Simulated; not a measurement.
A self-consistent single point of GaP (P1, 2 atoms in the cell) with the unnamed code.

Computed with HSE06, default PAW files made with PBE (plane waves; the unnamed code).

```xyz
2
Lattice="0.0000 2.7258 2.7258 2.7258 0.0000 2.7258 2.7258 2.7258 0.0000" Properties=species:S:1:pos:R:3 pbc="T T T"
Ga    -0.0038     0.0045     0.0231
P      1.3667     1.3584     1.3398
```

Reference input (self-consistent single point, DFT, HSE06, plane waves, default PAW files made with PBE): basis.ecutwfc = 420 eV; kpoints.mp_grid.grid = 6 6 6; kpoints.mp_grid.shift = 0.5 0.5 0.5; hamiltonian.xc = hse06; hamiltonian.pseudopotentials = {kind: paw} (the program's default PAW files); scf.occupations.method = gaussian; scf.occupations.width = 0.01 eV. This run's input differs from it in these lines:

Input for the unnamed code:
```diff
@@ -11,3 +11,3 @@
 kpoints:
-  mp_grid: { grid: [6, 6, 6], shift: [0.5, 0.5, 0.5] }
+  mp_grid: { grid: [7, 7, 7], shift: [0.5, 0.5, 0.5] }
 hamiltonian:
```

Log, with long lists cut:

```
   [... inner SCF lines left out ...]
SCF 1 stopped early in 2 iterations: F = -4539.537689 eV  dr2 = 1.62e-4
Functional: x = pbe(κ = 0.804, μ = 0.2195149727645171) + 0.25 (exact − pbe) at short range (hse, ω = 0.20786987370883472 Å⁻¹), c = pbe(β = 0.06672455060314922); HSE06 as pw.x's `hse` composes it (authors' and Libxc's form: `xc: wpbeh`)
Exchange kernel: α = 0.2500, screened, ω = 0.2079 Å⁻¹, Wigner–Seitz truncation, v(0) = 1046.8880 eV·Å³, q-mesh 7×7×7, nearest image of the exchange supercell L = 26.98 Å, pair-density grid 15×15×15, without the augmentation charges, whose exchange [...]
SCF 2 stopped early in 7 iterations: F = -4540.599866 eV  dr2 = 1.63e-7
hybrid outer 1: dexx = +8.112e-3 eV, tail = 2.27e-5 eV
Exchange kernel: α = 0.2500, screened, ω = 0.2079 Å⁻¹, Wigner–Seitz truncation, v(0) = 1046.8880 eV·Å³, q-mesh 7×7×7, nearest image of the exchange supercell L = 26.98 Å, pair-density grid 15×15×15, without the augmentation charges, whose exchange [...]
SCF 3 converged in 6 iterations: F = -4540.599739 eV  dr2 = 8.05e-11
hybrid outer 2: dexx = +6.044e-7 eV, tail = 1.20e-8 eV, Δε = 2.64e-3 eV (about 6.94e-5 eV left of the loop's levels), ΔF = 1.48e-3 eV/Å (tail 5.46e-4)
hybrid SCF converged: 2 outer / 13 inner (+2 warm-up), last move |dexx| = 6.04e-7 eV, tail = 1.20e-8 eV
Stability not checked (fock_operator)
Free energy (F): -4540.599739 eV
Frozen-core exchange: fock
Internal energy: -4540.599739 eV  (E = F + TS)
E sigma→0 (E₀):  -4540.599739 eV
Fermi energy:    7.873763 eV
--- Forces (eV/Å), atoms counted from 1 ---
  atom   1  Ga     0.06578748    -0.08515159    -0.48594047
  atom   2  P     -0.06578072     0.08514846     0.48593215
--- Stress (GPa, compression-positive) ---
        0.763661       1.419996       0.225489
        1.419996       0.762291      -0.224868
        0.225489      -0.224868       0.664690
  P = ⅓ Tr σ = 0.7302 GPa (7.302 kbar)
  The stress holds the Pulay correction. Without it, at fixed plane waves, as pw.x and ABINIT print it: P = 0.6627 GPa
```

The run converged, with 15 iterations in all over 3 SCF loops. Against the reference run the free energy hardly moves (within 1 meV/atom), the pressure stays at 0.73 GPa, the largest force stays at 0.498 eV/Å and the gap on the mesh goes from 2.406 to 2.332 eV.

The starting cell comes from a database of computed structures (which also holds hypothetical and non-ambient phases and stackings), without a prior relaxation at this level. Its atoms were displaced at random from the sites of space group no. 216. The unnamed code's pressure includes its estimate of the finite-basis (Pulay) stress. The shifted mesh does not hold Γ, so a gap read on it misses any band edge there.

Cost on one core of a shared machine: roughly 4 min.
